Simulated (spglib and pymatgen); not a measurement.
**Ni3Sn2: one structure**

Space group Pnma (No. 62); a = 7.099 Å, b = 5.160 Å, c = 8.119 Å, α = β = γ = 90.00°

| atom | site | symmetry | x | y | z |
|---|---|---|---|---|---|
| Ni | 4c | .m. | 0.0921 | 0.2500 | 0.6281 |
| Ni | 8d | 1 | 0.2356 | 0.5040 | 0.3764 |
| Sn | 4c | .m. | 0.0605 | 0.7500 | 0.0960 |
| Sn | 4c | .m. | 0.4042 | 0.2500 | 0.1408 |

Task: List the strongest reflections for Cu Kα radiation (λ = 1.54184 Å).

Result: Simulated powder pattern, Cu Kα, λ = 1.54184 Å (kinematic, ideal powder, no thermal factors, no anomalous dispersion; the 30 strongest lines at most, above 1 %, up to 2θ = 90°):

| 2θ (°) | d (Å) | I/Imax (%) | hkl |
|---|---|---|---|
| 27.42 | 3.252 | 10 | (201) |
| 30.57 | 2.924 | 31 | (210) |
| 30.72 | 2.910 | 71 | (112) |
| 34.77 | 2.580 | 18 | (020) |
| 35.50 | 2.529 | 14 | (103) |
| 37.53 | 2.397 | 11 | (013) |
| 39.67 | 2.272 | 7.0 | (301) |
| 43.36 | 2.087 | 52 | (220) |
| 43.47 | 2.082 | 96 | (122) |
| 43.53 | 2.079 | 5.0 | (311) |
| 44.31 | 2.044 | 100 | (302) |
| 44.64 | 2.030 | 46 | (004) |
| 44.84 | 2.021 | 12 | (221) |
| 45.68 | 1.986 | 7.0 | (213) |
| 50.54 | 1.806 | 7.1 | (123) |
| 54.69 | 1.678 | 7.3 | (410) |
| 55.08 | 1.667 | 7.1 | (214) |
| 57.52 | 1.602 | 13 | (322) |
| 59.84 | 1.546 | 11 | (132) |
| 63.64 | 1.462 | 12 | (420) |
| 63.99 | 1.455 | 26 | (224) |
| 73.40 | 1.290 | 12 | (040) |
| 73.96 | 1.282 | 8.0 | (225) |
| 80.81 | 1.189 | 12 | (522) |
| 81.05 | 1.186 | 11 | (424) |
| 81.32 | 1.183 | 6.0 | (600) |
| 81.45 | 1.182 | 11 | (126)+(432) |
| 82.04 | 1.175 | 10 | (306) |
| 86.02 | 1.130 | 5.4 | (523) |
| 89.93 | 1.091 | 25 | (342) |

Coordinates from mp-669720 of the Materials Project (computed, not measured). (spglib and pymatgen; tolerance 0.01 Å.)
